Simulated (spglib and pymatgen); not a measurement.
Simulated powder pattern, Co Kα, λ = 1.79026 Å (kinematic, ideal powder, no thermal factors, no anomalous dispersion; the 14 strongest lines at most, above 1 %, up to 2θ = 90°):

| 2θ (°) | I/Imax (%) |
|---|---|
| 16.20 | 6.4 |
| 24.11 | 14 |
| 29.18 | 100 |
| 34.36 | 8.4 |
| 38.20 | 16 |
| 41.06 | 11 |
| 48.18 | 42 |
| 49.38 | 21 |
| 56.25 | 13 |
| 58.39 | 29 |
| 72.42 | 6.9 |
| 78.08 | 10 |
| 79.92 | 6.0 |
| 89.08 | 6.0 |

**Question.** Which structure gives this pattern?
A) AgI2, P-4m2 (No. 115), a = b = 4.2857 Å, c = 6.3548 Å, α = β = γ = 90.00°
B) AgI, P6₃mc (No. 186), a = b = 4.5063 Å, c = 15.2624 Å, α = β = 90.00°, γ = 120.00°
C) CuI, P4/nmm, origin choice 1 (No. 129), a = b = 4.0902 Å, c = 6.5515 Å, α = β = γ = 90.00°
D) PbI2, P6₃mc (No. 186), a = b = 4.6317 Å, c = 29.2188 Å, α = β = 90.00°, γ = 120.00°

**Answer.** A, AgI2, P-4m2 (No. 115), a = b = 4.2857 Å, c = 6.3548 Å, α = β = γ = 90.00°

Other candidates: PbI2, DFT-relaxed, Materials Project mp-567542; CuI, DFT-relaxed, Materials Project mp-22863; AgI, DFT-relaxed, Materials Project mp-580941.

Coordinates from mp-33154 of the Materials Project (computed, not measured). (spglib and pymatgen; tolerance 0.01 Å.)
